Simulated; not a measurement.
```cif
data_limgbn2
_symmetry_space_group_name_H-M 'I-4m2'
_symmetry_Int_Tables_number 119
_cell_length_a 3.8193
_cell_length_b 3.8193
_cell_length_c 8.8870
_cell_angle_alpha 90.000
_cell_angle_beta 90.000
_cell_angle_gamma 90.000
_cell_volume 129.64
loop_
_atom_site_label
_atom_site_type_symbol
_atom_site_symmetry_multiplicity
_atom_site_Wyckoff_symbol
_atom_site_fract_x
_atom_site_fract_y
_atom_site_fract_z
_atom_site_occupancy
Li1 Li 2 d 0.50000 0.00000 0.25000 1
Mg1 Mg 2 c 0.00000 0.50000 0.25000 1
B1 B 2 b 0.50000 0.50000 0.00000 1
N1 N 4 e 0.50000 0.50000 0.15126 1
_calc_subject 'LiMgBN2 (I-4m2): excitons and absorption by GW and BSE'
_calc_method 'Bethe-Salpeter equation with static RPA screening on PBE, plane waves, PAW; PAW set soft_1 (and 1 further level or step)'
_calc_program 'unnamed code'
_calc_settings_of_one_run 'cutoff 420 eV, 8×8×8 k-mesh, PAW set soft 1, empty bands 105, screening cutoff 150 eV, screening godby needs, QP bands (v1, c1), BSE transition bands (v4, c4), BSE QP source scissors, BSE spin both, BSE broadening 0.15 eV, BSE e max 11 eV, BSE de 0.1 eV, BSE n excitons 12, BSE scissors 1.786 eV'
_calc_cost '2 runs, 5 min in all on 1 × NVIDIA H100 80GB HBM3 (shared by 6 runs) with 3 threads of AMD EPYC 7R13 (Zen 3), shared host (the runs of this entry)'
_calc_notes 'The cell and positions are those that the Materials Project relaxed with its own functionals (PBE, PBE+U or r2SCAN), kept fixed. Averaged over the axes and within the window, the tallest peak of ε₂ lies at 9.2 eV without the electron-hole interaction and at 7.2 eV with it (not always the same feature), and its height goes from 5.6 to 6.5; the share of the area under ε₂ that lies below the direct gap goes from 1 % (broadening alone) to 5 %. One cell of this mesh carries a screened Coulomb term of about 0.44 eV (Madelung constant of a cube times e² over ε∞ and the supercell’s size, a rough estimate for this lattice), and the binding is 2.3 times that, so the term does not set it; only a second mesh can show it settled.'
_calc_direct_gap_of_the_transition_levels '5.331 eV'
_calc_lowest_singlet_exciton '4.324 eV'
_calc_binding_of_the_lowest_state_below_the_direct_gap '1.007 eV'
_calc_first_strong_exciton_over_a_fiftieth_of_the_strongest_listed '4.324 eV'
_calc_lowest_triplet_exciton '4.218 eV'
_calc_bse_settings '8×8×8 mesh, bands v4 to c4, scissors 1.786 eV, screening to 150 eV, broadening 0.15 eV'
_calc_known_limits 'not at the basis limit'
```

[Paths, hosts, dates, memory and timing lines, banners, echoed tables and standing remarks are left out of the program output.]

[Logs are printed without paths, hosts, clocks, repeated set-up lines and the standing remarks that a program may print on its own settings, such as how far it seeks lower states.]

[Runs of the session that timed out or met a known fault of the program may be left out.]

[Cells called generated may have been cut or substituted from an entry of the Crystallography Open Database or the Materials Project.]

[Hosts, paths, dates, database ids (printed as entryN), source tags and the programs' standing remarks are cut or masked in the printed files.]
